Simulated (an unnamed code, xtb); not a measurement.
Series HO-SiH2-X, proton removed: substituent effects on one reactive site. Gas-phase values, no solvent. One relaxed conformer stands for each flexible species; it need not be the lowest. The site is fixed along the series; a substituent can offer a better one. Strings in code marks are SMILES.

Quantity: gas-phase deprotonation enthalpy at 298 K, in kcal/mol. Enthalpy corrections at 298 K come from GFN2-xTB frequencies (xtb).

A: X = ethynyl, proton removed: `C#C[SiH2][O-]`
B: X = cyano, proton removed: `N#C[SiH2][O-]`
C: X = isopropyl, proton removed: `CC(C)[SiH2][O-]` (C–C–Si–O torsion 62°)

**Question.** Order them by gas-phase deprotonation enthalpy at 298 K (lowest first) at the level frozen-core MP2/def2-TZVPD // CAM-B3LYP-D3(BJ)/def2-TZVPD (unnamed code).

**Answer.** B (335.1 kcal/mol), A (348.0 kcal/mol), C (352.7 kcal/mol)
